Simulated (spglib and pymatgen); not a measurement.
# Na3BP2 in P2₁/c

Space group P2₁/c (No. 14); a = 7.0092 Å, b = 9.3055 Å, c = 9.1605 Å, α = γ = 90.00°, β = 110.92°

```tsv
atom	site	symmetry	x	y	z
Na	4e	1	0.2638	0.7134	0.1824
Na	4e	1	0.2433	0.4307	0.4780
Na	4e	1	0.2218	0.0271	0.3888
B	4e	1	0.2248	0.3287	0.1822
P	4e	1	0.4467	0.4386	0.2317
P	4e	1	0.0027	0.7245	0.3647
```

Q: How many optical modes are there at Γ, of which symmetry, and which show in IR and Raman spectra?

A: Point group 2/m, 24 atoms in the primitive cell, 72 modes. Γ = 18Ag + 18Bg + 18Au + 18Bu. Acoustic: Au + 2Bu. IR active: 17Au + 16Bu. Raman active: 18Ag + 18Bg. Silent: none. (Labels as in phonopy's character tables, standard setting.)

The structure is the DFT-relaxed one (GGA, GGA+U or r2SCAN) of Materials Project entry mp-29370. By spglib and pymatgen, symprec 0.01 Å.
